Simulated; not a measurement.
DFT, PBE, plane waves, the program's default PAW files: K2S, long cell, atoms displaced (from the phase in space group 225, mp-1022) (S7K14), 21 atoms. Basis and mesh were picked for this test and aren't claimed converged.

cell: 5.24, 5.24, 36.70 Å; 60, 60, 60°
distance to the nearest atom: 3.13 to 3.19 Å
task: single point
k mesh: 4×4×1
hamiltonian.xc: pbe
kind of files: paw
scf.occupations.method: fermi_dirac
scf.occupations.width: 0.05 eV
output.forces: true
binding of workers (--pin): off
k-point pools (--kpoint-pools): 1
memory maximum (--max-ram): 8GiB
accuracy: medium (default)
basis.precision: auto (default)
basis.xc_grid: 2 (default)
scf.mixing.algorithm: auto (default)
scf.mixing.preconditioner: auto (default)
scf.convergence.dr2_threshold: 7.1314e-07 (default)
scf.lower_state_search: light (default)
k-points after symmetry: 10
bands at the start: 105
electrons: 168
plane waves at Γ: 13907
cutoff (eV): 420
FFT grid: 36×36×250
symmetry operations: 1

One run each.

All on 4 threads. Base settings, kept where nothing else is said: scf.eigensolver.kind = auto (default), scf.eigensolver.mixed_precision = false (default), scf.eigensolver.cushion = auto (default), scf.eigensolver.full_accuracy = false (default), scf.algorithm = auto (default) (scf.eigensolver.max_subspace_factor, scf.eigensolver.real_solve not set). The settings tried:
- the base settings
- scf.eigensolver.kind = davidson, scf.eigensolver.cushion = true
- scf.eigensolver.mixed_precision = true
- scf.eigensolver.kind = davidson
- scf.algorithm = direct_min
- scf.eigensolver.full_accuracy = true
- scf.eigensolver.real_solve = false
- scf.eigensolver.kind = davidson, scf.eigensolver.max_subspace_factor = 2
- scf.eigensolver.kind = davidson, scf.eigensolver.mixed_precision = true
- scf.eigensolver.kind = davidson, scf.eigensolver.max_subspace_factor = 6
- scf.algorithm = density_mixing

### Question
Name the extremes by applications of H to a band: fewest, most, and any that don't converge.

### Answer
Fewest applications of H to a band, with those close behind: scf.eigensolver.real_solve = false (14026); the base settings (14085); scf.algorithm = density_mixing (14085). Most among those that reach the base run's result: scf.algorithm = direct_min (56471). All converged.

```csv
setting,applications of H to a band,"SCF iterations (all cycles of the run, searches included)",end
scf.eigensolver.real_solve = false,14026,6,converged
the base settings,14085,6,converged
scf.algorithm = density_mixing,14085,6,converged
"scf.eigensolver.kind = davidson, scf.eigensolver.max_subspace_factor = 6",22773,6,converged
scf.eigensolver.kind = davidson,23441,6,converged
"scf.eigensolver.kind = davidson, scf.eigensolver.mixed_precision = true",23575,6,converged
scf.eigensolver.mixed_precision = true,23575,6,converged
"scf.eigensolver.kind = davidson, scf.eigensolver.cushion = true",25276,6,converged
"scf.eigensolver.kind = davidson, scf.eigensolver.max_subspace_factor = 2",26128,6,converged
scf.eigensolver.full_accuracy = true,31557,6,converged
scf.algorithm = direct_min,56471,7,converged
```

An iteration's cost differs between solvers, so these counts don't give the time.

Keys are those of the program.
